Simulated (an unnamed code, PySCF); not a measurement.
Isomers of CH6O2Si: 1 is [SiH](C)(O)O, 2 is CO[SiH2]O; one conformer of each (the lowest of an xTB search), B3LYP-D3(BJ)/def2-TZVP minima.
Isomer 1 (charge 0, multiplicity 1, Z-matrix in Å and degrees):
```
Si
O 1 1.6478
H 2 0.9599 1 118.73
O 1 1.6533 2 111.33 3 54.55
H 4 0.9591 1 118.09 2 -109.12
H 1 1.4871 2 110.05 3 -64.15
C 1 1.8503 6 112.83 4 -120.82
H 7 1.0915 1 110.97 6 -64.20
H 7 1.0915 8 108.46 1 -121.97
H 7 1.0920 8 108.11 9 -117.06
```
Isomer 2 (charge 0, multiplicity 1):
```xyz
10

C      1.61705    -0.05570    -0.51917
O      0.27739     0.26893    -0.85064
Si    -1.04710    -0.25818    -0.03700
O     -2.33979     0.64318    -0.48676
H      2.27505     0.62622    -1.05747
H      1.80330     0.05186     0.55446
H      1.85837    -1.08043    -0.81626
H     -1.40144    -1.64807    -0.38706
H     -0.75967    -0.14564     1.41664
H     -2.28317     1.59782    -0.39662
```

No zero-point or thermal terms.

The values were computed with the unnamed code (Gaussian basis) for Hartree–Fock, density functionals and correlated methods; PySCF for the dispersion terms. Each number belongs to the level named beside it.

### Question
Predict the electronic energy of isomer 2 less that of isomer 1 from r2SCAN-D3(BJ)/def2-TZVPP.

### Answer
26.8 kcal/mol

The unnamed code is a quantum-chemistry and plane-wave program.
